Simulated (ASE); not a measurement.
AlAs (zinc blende), cell Al32As32, begun in the crystal structure, held near 5 GPa [in the run: it stayed crystalline; mean temperature 315 K (target 300 K)]; MD at a mean temperature of 315 K and a mean pressure of 4.9 GPa, 6.0 ps sampled (in preparation the cell's shape was held).

Q: Predict the density; first peak of g(Al-Al); first peak of g(As-As); As-Al-As angle from the machine-learned potential CHGNet 0.3.0 (ASE).

A: 
- density = 3.86 g/cm³
- first peak of g(Al-Al) = 3.96 Å, height 5.5
- first peak of g(As-As) = 3.96 Å, height 6.0
- As-Al-As angle = mean 109°, spread 7°, most frequent near 110°
